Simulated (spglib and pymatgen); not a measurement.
Space group R-3c, hexagonal axes (No. 167); a = 10.595 Å, b = 10.595 Å, c = 53.749 Å, α = 90.00°, β = 90.00°, γ = 120.00°

```
atom  site  symmetry       x       y       z
----  ----  --------  ------  ------  ------
Rb     36f         1  0.4005  0.0366  0.1886
Rb     12c        3.  0.0000  0.0000  0.0788
Tl     36f         1  0.3734  0.0486  0.0527
Tl     18e        .2  0.2117  0.2117  0.7500
Tl     12c        3.  0.0000  0.0000  0.1993
```

Primitive lattice vectors (Å):
```
 5.2975   3.0585  17.9164
-5.2975   3.0585  17.9164
 0.0000  -6.1170  17.9164
```

**Question.** Compute the reciprocal basis b1, b2, b3 (a_i·b_j = 2π δ_ij).

**Answer.** rows in 1/Å:
```
 0.5930   0.3424   0.1169
-0.5930   0.3424   0.1169
 0.0000  -0.6848   0.1169
```

Zone volume 0.1424 Å⁻³.

**Question.** How many irreducible k-points remain of a Γ-centred 6×6×6 mesh, with time reversal?

**Answer.** 32 of 216.

Coordinates from mp-542781 of the Materials Project (computed, not measured). Analysis: spglib and pymatgen, 0.01 Å.
